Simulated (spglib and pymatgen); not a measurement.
```cif
data_Br32Li24Mg4
_chemical_formula_sum 'Li24 Mg4 Br32'
_space_group_name_H-M_alt 'Fm-3m'
_space_group_IT_number 225
_space_group_name_Hall '-F 4 2 3'
_cell_length_a 10.91843
_cell_length_b 10.91843
_cell_length_c 10.91843
_cell_angle_alpha 90.000
_cell_angle_beta 90.000
_cell_angle_gamma 90.000
loop_
_atom_site_label
_atom_site_type_symbol
_atom_site_symmetry_multiplicity
_atom_site_Wyckoff_symbol
_atom_site_fract_x
_atom_site_fract_y
_atom_site_fract_z
_atom_site_occupancy
Li1 Li 24 d 0.00000 0.25000 0.25000 1
Mg1 Mg 4 a 0.00000 0.00000 0.00000 1
Br1 Br 8 c 0.25000 0.25000 0.25000 1
Br2 Br 24 e 0.00000 0.00000 0.24447 1
```

Task: What layers does a cut along (110) meet, and what is the surface unit cell?

Result: Surface mesh 7.720 Å × 10.918 Å, angle 90.0°, area 84.30 Å². The stacking repeats (up to a lateral shift) every 3.860 Å. Layers (atoms within 0.1 Å grouped), per mesh:

```tsv
layer	height (Å)	atoms	formal charge	gap to next (Å)
1	0.00	Br4 Li2 Mg	0	1.93
2	1.93	Br4 Li4	0	1.93
```

With formal charges Li +1, Mg +2, Br -1: every layer is neutral, Tasker type I (non-polar).

Structure: Materials Project mp-29008, relaxed with DFT. (spglib and pymatgen; tolerance 0.01 Å.)
